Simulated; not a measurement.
Space group P6/mmm (No. 191); a = 5.023 Å, b = 5.023 Å, c = 4.171 Å, α = 90.00°, β = 90.00°, γ = 120.00°

```csv
atom,site,symmetry,x,y,z
Cr,3f,mmm,0.0000,0.5000,0.0000
Ge,1a,6/mmm,0.0000,0.0000,0.0000
Ge,2d,-6m2,0.3333,0.6667,0.5000
```

All Ge atoms are moved by 0.15 Å along [100], the rest is kept.

Q: What space group results, and how do the sites split?

A: Orthorhombic, point group mm2 (order 4, from 24), Pearson symbol oS12. (No energy is implied.) Sites in one of the equivalent settings:

Space group Amm2 (No. 38); a = 4.1710 Å, b = 8.6996 Å, c = 5.0227 Å, α = β = γ = 90.00°

| atom | site | symmetry | x | y | z |
|---|---|---|---|---|---|
| Cr | 2a | mm2 | 0.0000 | 0.0000 | 0.5000 |
| Cr | 4d | m.. | 0.0000 | 0.2500 | 0.2500 |
| Ge | 2a | mm2 | 0.0000 | 0.0000 | 0.0299 |
| Ge | 4e | m.. | 0.5000 | 0.3333 | 0.0299 |

Cell and atoms are relaxed ones (PBE, not spin-polarised, no dispersion term). This is a model phase: the elements were set into a structure type, and it need not exist. (spglib and pymatgen; tolerance 0.01 Å.)
